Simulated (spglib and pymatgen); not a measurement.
CsTb₂Ag₃Se₅ structure problem

```
CsTb2Ag3Se5
1.0
    2.16479    -7.82985     0.00000
    2.16479     7.82985     0.00000
    0.00000     0.00000    17.63785
Cs Tb Ag Se
2 4 6 10
Direct
  0.56168   0.43832   0.75000
  0.43832   0.56168   0.25000
  0.69278   0.30722   0.40492
  0.30722   0.69278   0.59508
  0.30722   0.69278   0.90492
  0.69278   0.30722   0.09508
  0.84357   0.15643   0.75000
  0.15643   0.84357   0.25000
  0.91710   0.08290   0.45828
  0.08290   0.91710   0.54172
  0.08290   0.91710   0.95828
  0.91710   0.08290   0.04172
  0.93070   0.06930   0.88418
  0.06930   0.93070   0.11582
  0.06930   0.93070   0.38418
  0.93070   0.06930   0.61582
  0.24743   0.75257   0.75000
  0.75257   0.24743   0.25000
  0.68160   0.31840   0.93042
  0.31840   0.68160   0.06958
  0.31840   0.68160   0.43042
  0.68160   0.31840   0.56958
```

**Question.** Determine the space group and list the independent atoms.

**Answer.** Orthorhombic, point group mmm, Pearson symbol oS44; the primitive cell holds 22 atoms. Sites, in one of the equivalent choices of origin:

Space group Cmcm (No. 63); a = 4.3296 Å, b = 15.6597 Å, c = 17.6379 Å, α = β = γ = 90.00°

```json
[
 {"atom": "Cs", "site": "4c", "symmetry": "m2m", "x": "0.0000", "y": "0.4383", "z": "0.2500"},
 {"atom": "Tb", "site": "8f", "symmetry": "m..", "x": "0.0000", "y": "0.6928", "z": "0.0951"},
 {"atom": "Ag", "site": "4c", "symmetry": "m2m", "x": "0.0000", "y": "0.1564", "z": "0.2500"},
 {"atom": "Ag", "site": "8f", "symmetry": "m..", "x": "0.0000", "y": "0.0829", "z": "0.5417"},
 {"atom": "Se", "site": "8f", "symmetry": "m..", "x": "0.0000", "y": "0.0693", "z": "0.1158"},
 {"atom": "Se", "site": "4c", "symmetry": "m2m", "x": "0.0000", "y": "0.2474", "z": "0.7500"},
 {"atom": "Se", "site": "8f", "symmetry": "m..", "x": "0.0000", "y": "0.3184", "z": "0.0696"}
]
```

Coordinates from mp-542164 of the Materials Project (computed, not measured). (spglib and pymatgen; tolerance 0.01 Å.)
